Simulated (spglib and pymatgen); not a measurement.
A powder of SrCaAl4 is cubic.

Simulated powder pattern, Cu Kα, λ = 1.54184 Å (kinematic, ideal powder, no thermal factors, no anomalous dispersion; the 18 strongest lines at most, above 1 %, up to 2θ = 90°):

| 2θ (°) | I/Imax (%) |
|---|---|
| 18.89 | 18 |
| 21.85 | 8.4 |
| 31.09 | 60 |
| 36.64 | 100 |
| 38.33 | 18 |
| 48.80 | 5.0 |
| 50.15 | 4.1 |
| 55.32 | 22 |
| 59.00 | 32 |
| 64.83 | 22 |
| 68.20 | 3.6 |
| 69.30 | 2.1 |
| 73.65 | 8.9 |
| 76.84 | 11 |
| 77.89 | 6.6 |
| 85.18 | 2.1 |
| 86.21 | 1.0 |

### Question
Assign Miller indices and find the cell.

### Answer
With 1/d² = (h² + k² + l²)/a², the values of sin²θ stand in the ratios 3 : 4 : 8 : 11 : 12 : 19 : 20 : 24 : 27 : 32 : 35 : 36 : 40 : 43 : 44 : 51 : 52. Centring F, a = b = c = 8.135 Å, α = β = γ = 90.00°. Lines: 18.89° (111), 21.85° (200), 31.09° (220), 36.64° (311), 38.33° (222), 48.80° (331), 50.15° (420), 55.32° (422), 59.00° (511)+(333), 64.83° (440), 68.20° (531), 69.30° (442)+(600), 73.65° (620), 76.84° (533), 77.89° (622), 85.18° (711)+(551), 86.21° (640). The structure behind the pattern has space group F-43m (No. 216); the lines alone need not fix it.

The structure is the DFT-relaxed one (GGA, GGA+U or r2SCAN) of Materials Project entry mp-1218345. Analysis: spglib and pymatgen, 0.01 Å.
